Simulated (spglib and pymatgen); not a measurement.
## ZnFeF6 structure problem

```yaml
crystal:
  lattice:
    - [2.59262, 1.49685, 4.40173]
    - [-2.59262, 1.49685, 4.40173]
    - [0.00000, -2.99370, 4.40173]
  atoms:
    - { symbol: Zn, position: [0.50000, 0.50000, 0.50000] }
    - { symbol: Fe, position: [0.00000, 0.00000, 0.00000] }
    - { symbol: F, position: [0.84479, 0.24004, 0.67328] }
    - { symbol: F, position: [0.15521, 0.75996, 0.32672] }
    - { symbol: F, position: [0.24004, 0.67328, 0.84479] }
    - { symbol: F, position: [0.75996, 0.32672, 0.15521] }
    - { symbol: F, position: [0.67328, 0.84479, 0.24004] }
    - { symbol: F, position: [0.32672, 0.15521, 0.75996] }
```

**Question.** Give the reciprocal lattice vectors (with 2π) and the volume of the Brillouin zone.

**Answer.** rows in 1/Å:
```
 1.2117   0.6996   0.4758
-1.2117   0.6996   0.4758
 0.0000  -1.3992   0.4758
```

Zone volume 2.420 Å⁻³.

**Question.** Reduce the Γ-centred 10×10×10 Monkhorst–Pack mesh by symmetry and time reversal: how many points are left?

**Answer.** 172 of 1000.

Structure: Materials Project mp-1396958, relaxed with DFT. Worked out with spglib and pymatgen to 0.01 Å.
